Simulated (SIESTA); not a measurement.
# SIESTA run on SrSi2Ag2 (P1, 5 atoms in the cell): self-consistent single point

Level of theory: GGA PBEsol, numerical atomic orbitals DZP, PseudoDojo PBEsol standard norm-conserving potentials (rewritten from UPF to PSML) in SIESTA.

Input:

```
# files in the folder: Sr.psml Si.psml Ag.psml (PseudoDojo PBEsol standard)
SystemName  Sr(SiAg)2
SystemLabel Sr(SiAg)2

NumberOfAtoms                5
NumberOfSpecies              3
%block ChemicalSpeciesLabel
  1 38 Sr
  2 14 Si
  3 47 Ag
%endblock ChemicalSpeciesLabel
LatticeConstant              1.0 Ang
%block LatticeVectors
    -2.191755000    2.191755000    5.256255000
     2.191755000   -2.191755000    5.256255000
     2.191755000    2.191755000   -5.256255000
%endblock LatticeVectors
AtomicCoordinatesFormat      Ang
%block AtomicCoordinatesAndAtomicSpecies
     0.015333518   -0.019695110   -0.028415315  1
     0.021187696    0.045936993    6.450628567  2
     0.011458495    0.036444502    4.104199542  2
    -0.016683639    2.144636651    2.584448021  3
     2.160463314   -0.015572419    2.657904185  3
%endblock AtomicCoordinatesAndAtomicSpecies

XC.functional                GGA
XC.authors                   PBEsol
PAO.BasisSize                DZP
PAO.EnergyShift              0.01 Ry
MeshCutoff                   350 Ry
%block kgrid.MonkhorstPack
    4   0   0  0.0
    0   4   0  0.0
    0   0   6  0.0
%endblock kgrid.MonkhorstPack
OccupationFunction           FD
ElectronicTemperature        50.0 meV

MaxSCFIterations             150
SCF.Mixer.Method             Broyden
SCF.Mixer.Weight             0.2
SCF.Mixer.History            6
SCF.DM.Tolerance             1.0E-04
Diag.ParallelOverK           true
WriteForces                  true
```

The program printed (abridged):

```
reinit: Reading from file input.fdf

reinit: System Name: Sr(SiAg)2
reinit: System Label: Sr(SiAg)2

coor:   Atomic-coordinates input format  =     Cartesian coordinates
coor:                                          (in Angstroms)

siesta: Atomic coordinates (Bohr) and species
siesta:      0.02898  -0.03722  -0.05370  1        1
siesta:      0.04004   0.08681  12.18992  2        2
siesta:      0.02165   0.06887   7.75581  2        3
siesta:     -0.03153   4.05278   4.88390  3        4
siesta:      4.08268  -0.02943   5.02271  3        5

siesta: System type = bulk

initatomlists: Number of atoms, orbitals, and projectors:      5    73    90

siesta: ******************** Simulation parameters ****************************
redata: Spin configuration                          = none
redata: Time-Reversal Symmetry                      = T
redata: Number of Atomic Species                    =        3
redata: Mesh Cutoff                                 =   350.0000 Ry
redata: Net charge of the system                    =     0.0000 |e|
redata: Min. number of SCF Iter                     =        0
redata: Max. number of SCF Iter                     =      150
redata: SCF convergence failure will abort job
redata: SCF mix quantity                            = Hamiltonian
redata: Mix DM or H after convergence               =   F
redata: Recompute H after scf cycle                 =   F
redata: Mix DM in first SCF step                    =   T
redata: No kicks to SCF
redata: DM Mixing Weight for Kicks                  =     0.5000
redata: Require Harris convergence for SCF          =   F
redata: Harris energy tolerance for SCF             =     0.000100 eV
redata: Require DM convergence for SCF              =   T
redata: DM tolerance for SCF                        =     0.000100
redata: Require EDM convergence for SCF             =   F
redata: EDM tolerance for SCF                       =     0.001000 eV
redata: Require H convergence for SCF               =   T
redata: Hamiltonian tolerance for SCF               =     0.001000 eV
redata: Require (free) Energy convergence for SCF   =   F
redata: (free) Energy tolerance for SCF             =     0.000100 eV
redata: Using DFT-D3 dispersion                     =   F
redata: Using Saved Data (generic)                  =   F
redata: Method of Calculation                       = Diagonalization
redata: Electronic Temperature                      =   580.2259 K
redata: Number of TDED substeps                     =        3
redata: Dynamics option                             = Single-point calculation
redata: Save all siesta data in one NC              =   F
redata: ***********************************************************************

%block SCF.Mixers
  Broyden
%endblock SCF.Mixers

%block SCF.Mixer.Broyden
  # Mixing method
  method broyden

  # Mixing options
  weight 0.2000
  weight.linear 0.2000
  weight.prime 0.2000
  history 6
%endblock SCF.Mixer.Broyden

DM_history_depth set to one: no extrapolation allowed by default for geometry relaxation
Size of DM history Fstack: 1
Total number of electrons:    56.000000
Total ionic charge:    56.000000

* ProcessorY, Blocksize:    1  64

* Orbital distribution balance (max,min):    73    73

k-point displ. along   1 input, could be:     0.00    0.50
k-point displ. along   2 input, could be:     0.00    0.50
k-point displ. along   3 input, could be:     0.00    0.50
 Kpoints in:           64 . Kpoints trimmed:           60

siesta: k-grid: Number of k-points = 60
siesta: k-points from Monkhorst-Pack grid
siesta: k-cutoff (effective) =    10.682 Ang
siesta: k-point supercell and displacements
siesta: k-grid:     4     0     0      0.000
siesta: k-grid:     0     4     0      0.000
siesta: k-grid:     0     0     6      0.000

diag: Algorithm                                     = D&C
diag: Parallel over k                               =   F
diag: Use parallel 2D distribution                  =   F
diag: Parallel block-size                           = 64
diag: Parallel distribution                         =     1 x     1
diag: Used triangular part                          = Lower
diag: Absolute tolerance                            =  0.100E-15
diag: Orthogonalization factor                      =  0.100E-05
diag: Memory factor                                 =  1.0000

superc: Internal auxiliary supercell:     5 x     5 x     5  =     125
superc: Number of atoms, orbitals, and projectors:    625   9125  11250

                        Single-point calculation

superc: Internal auxiliary supercell:     5 x     5 x     5  =     125
superc: Number of atoms, orbitals, and projectors:    625   9125  11250

outcell: Unit cell vectors (Ang):
       -2.191755    2.191755    5.256255
        2.191755   -2.191755    5.256255
        2.191755    2.191755   -5.256255

outcell: Cell vector modules (Ang)   :    6.102114    6.102114    6.102114
outcell: Cell angles (23,13,12) (deg):    137.9004    137.9004     61.0556
outcell: Cell volume (Ang**3)        :    100.9998
new_DM -- step:     1
Initializing Density Matrix...

Attempting to read DM from file... Failed...
DM filled with atomic data:

InitMesh: MESH = 60 x 60 x 50 = 180000
InitMesh: Mesh cutoff (required, used) =   350.000   388.890 Ry

stepf: Fermi-Dirac step function

        iscf     Eharris(eV)        E_KS(eV)     FreeEng(eV)     dDmax    Ef(eV) dHmax(eV)
   scf:    1    -9397.559354    -9532.115575    -9532.141038  1.909599 -1.883850 33.587143
   scf:    2    -9599.907116    -9587.784818    -9587.796584  1.196354 -3.645452  2.478016
   scf:    3    -9588.376056    -9588.107965    -9588.118050  0.046118 -3.691138  1.704051
   scf:    4    -9588.328850    -9588.252771    -9588.261501  0.062814 -3.741459  0.618687
   scf:    5    -9588.263406    -9588.259699    -9588.268593  0.034352 -3.749084  0.131768
   scf:    6    -9588.260939    -9588.260538    -9588.269455  0.004776 -3.747803  0.016128
   scf:    7    -9588.260560    -9588.260557    -9588.269475  0.000854 -3.748692  0.005566
   scf:    8    -9588.260557    -9588.260557    -9588.269478  0.000340 -3.749719  0.001826
   scf:    9    -9588.260555    -9588.260556    -9588.269479  0.000207 -3.750233  0.000688
   scf:   10    -9588.260555    -9588.260555    -9588.269479  0.000090 -3.750419  0.000405

SCF Convergence by DM+H criterion
max |DM_out - DM_in|         :     0.0000899781
max |H_out - H_in|      (eV) :     0.0004053516
SCF cycle converged after 10 iterations

Using DM_out to compute the final energy and forces

siesta: E_KS(eV) =            -9588.2606

siesta: E_KS - E_eggbox =     -9588.2606

siesta: Atomic forces (eV/Ang):
     1   -0.054323    0.297229    0.182340
     2   -0.165446   -0.338242    0.139740
     3   -0.102992   -0.348888   -0.389714
     4    0.154237    0.247983    0.185150
     5    0.171709    0.147028   -0.117515
   Tot    0.003185    0.005109    0.000000
   Max    0.389714
   Res    0.224282    sqrt( Sum f_i^2 / 3N )
   Max    0.389714    constrained

Stress tensor Voigt[x,y,z,yz,xz,xy] (kbar):       -1.69       -3.22        0.43        0.49        1.45        0.84
(Free)E + p*V (eV/cell)    -9588.1753
Target enthalpy (eV/cell)    -9588.2695

siesta: Program's energy decomposition (eV):
siesta: Ebs     =     -1582.441484
siesta: Eions   =     13123.657485
siesta: Ena     =      1728.195191
siesta: Ekin    =      3199.530341
siesta: Enl     =        60.982502
siesta: Eso     =         0.000000
siesta: Edftu   =         0.000000
siesta: DEna    =       103.381414
siesta: DUscf   =         4.039983
siesta: DUext   =         0.000000
siesta: Ex      =     -1455.806790
siesta: Ec      =      -104.925711
siesta: Exc     =     -1560.732502
siesta: Eharris =     -9588.260555
siesta: Etot    =     -9588.260555
siesta: FreeEng =     -9588.269479

siesta: Atomic forces (eV/Ang):
siesta:      1   -0.054323    0.297229    0.182340
siesta:      2   -0.165446   -0.338242    0.139740
siesta:      3   -0.102992   -0.348888   -0.389714
siesta:      4    0.154237    0.247983    0.185150
siesta:      5    0.171709    0.147028   -0.117515
siesta: ----------------------------------------
siesta:    Tot    0.003185    0.005109    0.000000

siesta: Stress tensor (static) (eV/Ang**3):
siesta:    -0.001057    0.000526    0.000903
siesta:     0.000526   -0.002008    0.000308
siesta:     0.000903    0.000308    0.000269

siesta: Cell volume =        100.999780 Ang**3

siesta: Pressure (static):
siesta:                Solid            Molecule  Units
siesta:           0.00001015         -0.00000127  Ry/Bohr**3
siesta:           0.00093207         -0.00011616  eV/Ang**3
siesta:           1.49333623         -0.18610273  kBar
```

The run converged in 10 iterations.

The starting cell comes from a database of computed structures (which also holds hypothetical and non-ambient phases and stackings), without a prior relaxation at this level. Its atoms were displaced at random from the sites of space group no. 139. Values carry the incompleteness of an atom-centred basis.
